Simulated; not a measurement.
Input (B3LYP/3-21G): The .json file is the Basis Set Exchange's 3-21G.

Input for the program:
```yaml
crystal:
  periodic: [false, false, false]
  atoms:
    - {symbol: C, position_ang: [1.61867500, 0.01151400, -0.05790500]}
    - {symbol: C, position_ang: [0.15210900, 0.08236000, 0.04169700]}
    - {symbol: C, position_ang: [-0.93394300, 0.66228200, 0.42136100]}
    - {symbol: C, position_ang: [-1.12049600, -0.63363000, -0.32277600]}
    - {symbol: H, position_ang: [1.98897300, -0.90367400, 0.41198800]}
    - {symbol: H, position_ang: [1.92841200, -0.02334400, -1.10592000]}
    - {symbol: H, position_ang: [2.09549300, 0.86826300, 0.41995400]}
    - {symbol: H, position_ang: [-1.43204400, 1.47774200, 0.91417100]}
    - {symbol: H, position_ang: [-1.40800900, -1.53412600, 0.22085200]}
    - {symbol: H, position_ang: [-1.47089500, -0.62001200, -1.35530900]}
basis:
  gaussian:
    orbitals: 3-21G.json
hamiltonian:
  xc: {name: B3LYP}
output: {forces: true}
```

Output:

```
Functional definition: B3LYP
integrals: 0.01 GiB planned
638 factors; integrals over basis functions are off by at most 9.4e-4 eV
mean field: 0.13 GiB planned
mean field evaluation 1: about -4215.7296 eV, gradient 4.2e1 eV
mean field evaluation 2: about -4215.9492 eV, gradient 4.0e1 eV
mean field evaluation 4: about -4219.9328 eV, gradient 2.1e0 eV
mean field evaluation 8: about -4219.9017 eV, gradient 8.0e-2 eV
mean field -4219.90169208 eV, -155.0785268320 hartree, gradient 6.2e-5 eV, S^2 0.000000; 0 other end points of the search recorded, 0 dependent functions left out
the calculation of the forces begins
reference -4219.90189736 eV, -155.0785343756 hartree; 15, 15 occupied and 33, 33 virtual orbitals, 638 factors
Total energy: -4219.90189736 eV, -155.0785343756 hartree
Atom 0 at     1.618675     0.011514    -0.057905 Å, force     0.061074     0.025140     0.012144 eV/Å
Atom 1 at     0.152109     0.082360     0.041697 Å, force     1.031309    -0.091356    -0.094130 eV/Å
Atom 2 at    -0.933943     0.662282     0.421361 Å, force    -0.672859     0.977715     0.593884 eV/Å
Atom 3 at    -1.120496    -0.633630    -0.322776 Å, force    -0.654219    -0.847187    -0.465235 eV/Å
Atom 4 at     1.988973    -0.903674     0.411988 Å, force     0.042456    -0.129346     0.082282 eV/Å
Atom 5 at     1.928412    -0.023344    -1.105920 Å, force     0.032973     0.008491    -0.155383 eV/Å
Atom 6 at     2.095493     0.868263     0.419954 Å, force     0.054289     0.111993     0.062786 eV/Å
Atom 7 at    -1.432044     1.477742     0.914171 Å, force     0.072959    -0.089398    -0.054758 eV/Å
Atom 8 at    -1.408009    -1.534126     0.220852 Å, force     0.017218    -0.000601     0.039509 eV/Å
Atom 9 at    -1.470895    -0.620012    -1.355309 Å, force     0.014799     0.034548    -0.021098 eV/Å
Dipole moment:     0.176273     0.056330     0.025636 e Å
```

The geometry given is a B3LYP-D3(BJ)/def2-TZVP minimum.
